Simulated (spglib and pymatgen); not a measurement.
The cell below is in an arbitrary setting: basis, origin, orientation and order of atoms are not standard.

```
Gd2SnAu2
1.0
    0.00000     7.95844     3.79415
   -7.95844     0.00000     0.00000
    7.95844     0.00000     3.79415
Au Gd Sn
4 4 2
Direct
  0.92485   0.34184   0.40236
  0.17255   0.59414   0.15466
  0.67255   0.34184   0.65466
  0.42485   0.08954   0.90236
  0.97056   0.49812   0.85665
  0.62684   0.18556   0.20037
  0.12684   0.84184   0.70037
  0.47056   0.84184   0.35665
  0.79870   0.84184   0.52851
  0.29870   0.84184   0.02851
```

Question: What is the symmetry of this crystal? Give space group, standard cell and sites.

Answer: Tetragonal, point group 4/mmm, Pearson symbol tP10; the primitive cell holds 10 atoms. Sites, in one of the equivalent choices of origin:

Space group P4/mbm (No. 127); a = b = 7.9584 Å, c = 3.7942 Å, α = β = γ = 90.00°

| atom | site | symmetry | x | y | z |
|---|---|---|---|---|---|
| Gd | 4h | m.2m | 0.1719 | 0.3281 | 0.5000 |
| Sn | 2a | 4/m.. | 0.0000 | 0.0000 | 0.0000 |
| Au | 4g | m.2m | 0.3739 | 0.1261 | 0.0000 |

Coordinates from mp-1080661 of the Materials Project (computed, not measured). Worked out with spglib and pymatgen to 0.01 Å.
